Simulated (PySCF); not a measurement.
Gas-phase reaction: Au₂ + H₂ ⇌ 2 AuH

Method: PySCF energies plus ideal-gas RRHO corrections (1 bar). † marks an energy on the PBE0/def2-TZVP geometry and frequencies. MP2 freezes the core. All species are closed-shell singlets. B3LYP is the form with VWN-RPA correlation. Au: scalar-relativistic def2 core potential, no spin-orbit coupling. MP2 isn't extrapolated to the basis-set limit; its ΔH°(298 K) is 63.1 kJ in def2-SVP and 66.2 kJ in def2-TZVPP. The harmonic model lacks anharmonicity and excited electronic states, which grow with temperature; levels with a mode under 35 cm⁻¹ are left out.

ΔH° and ΔS° at 298 K: B3LYP/def2-TZVP† 61 kJ, 22 J/K; HF/def2-TZVP† 97 kJ, 22 J/K; MP2/def2-TZVPP† 66 kJ, 22 J/K.

Task: With the heat capacities included, give log10 K (1 bar) at 500, 1000, 1600, 1800, 2500 K from B3LYP/def2-TZVP†, HF/def2-TZVP†, MP2/def2-TZVPP†.

Result: 
| T (K) | B3LYP/def2-TZVP† | HF/def2-TZVP† | MP2/def2-TZVPP† |
|---|---|---|---|
| 500 | -5.3 | -9.0 | -5.8 |
| 1000 | -2.3 | -4.1 | -2.5 |
| 1600 | -1.1 | -2.3 | -1.3 |
| 1800 | -0.9 | -2.0 | -1.1 |
| 2500 | -0.4 | -1.2 | -0.5 |
